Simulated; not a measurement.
**Quick settings and what they miss: SnPb4S5 (P1, 10 atoms in the cell)**

Self-consistent single point.

```
CELL_PARAMETERS angstrom
     -2.10424     2.10424    15.04374
      2.10424    -2.10424    15.04374
      2.10424     2.10424   -15.04374
ATOMIC_POSITIONS crystal
  Sn 0.98547 0.01702 0.01645
  Pb 0.40355 0.40214 0.00439
  Pb 0.60212 0.61672 0.01345
  Pb 0.78464 0.80024 0.98205
  Pb 0.20500 0.20081 0.99923
  S  0.50247 0.47370 0.97651
  S  0.69704 0.70944 0.00869
  S  0.30825 0.30364 0.01496
  S  0.11356 0.09403 0.00542
  S  0.89789 0.88226 0.97885
```

Method of the run: PBEsol, PAW files made with PBE (plane waves).

Base settings: basis.ecutwfc = 420 eV; kpoints.mp_grid.grid = 3 3 4; hamiltonian.xc = pbesol; hamiltonian.pseudopotentials = {kind: paw} (the program's default PAW files); scf.occupations.method = gaussian; scf.occupations.width = 0.05 eV.

Tight run (finer mesh or higher cutoff; not a proven limit): basis.ecutwfc: 420 eV → 590 eV; kpoints.mp_grid.grid: 3 3 4 → 5 5 6; scf.convergence.dr2_threshold: default (1e-07 eV) → 1e-09 eV. It gave top of the valence band (on the code's own zero) 7.87 eV; gap on the k-point mesh 0.54 eV; pressure -2.19 GPa; largest force (vector length) 0.753 eV/Å.

Quick runs, as changes from the base:
- A: the base itself
- B: basis.ecutwfc: 420 eV → 295 eV; kpoints.mp_grid.grid: 3 3 4 → 4 4 4; scf.occupations.width: 0.05 eV → 0.272 eV; kpoints.mp_grid.shift: default → 0.5 0.5 0.5; scf.convergence.dr2_threshold: default (1e-07 eV) → 0.0001 eV
- C: basis.ecutwfc: 420 eV → 250 eV; kpoints.mp_grid.grid: 3 3 4 → 1 1 1
- D: kpoints.mp_grid.grid: 3 3 4 → 4 4 4; scf.convergence.dr2_threshold: default (1e-07 eV) → 0.001 eV
- E: basis.ecutwfc: 420 eV → 250 eV; kpoints.mp_grid.grid: 3 3 4 → 3 3 3

Energies are extrapolated to zero smearing width, which holds to low order in the width alone.

Dashes: gap of B, D, left out as unsure on this mesh or at this smearing.

Gaps are read on each run's own mesh, which may miss the band edges.

The count of work is k-points × plane waves × bands × iterations; it is no time. 

Pressures in the table are the program's without its Pulay estimate, at a fixed set of plane waves; the tight run's value above holds the estimate.

The starting cell comes from a database of computed structures (which also holds hypothetical and non-ambient phases and stackings), without a prior relaxation at this level. Its atoms were displaced at random from the sites of space group no. 139. Spin-orbit coupling is off.

```tsv
run	energy less tight (meV/atom)	pressure less tight (GPa)	largest miss in a force vector (eV/Å)	gap on the mesh less tight (eV)	count of work / tight
A	-14.9	-0.20	0.051	0.465	0.078
B	40.5	-2.31	0.120	–	0.078
C	280.8	-12.49	0.972	2.059	0.0019
D	4.9	-0.09	0.106	–	0.099
E	283.7	-15.00	0.079	0.787	0.027
```

Among the runs at the tight run's level, the energy misses run from 4.9 to 283.7 meV/atom.

Left out of this page: 1 run of the series outside the window shown, repeating another row's setting, or not comparable.

Keys are those of the program.
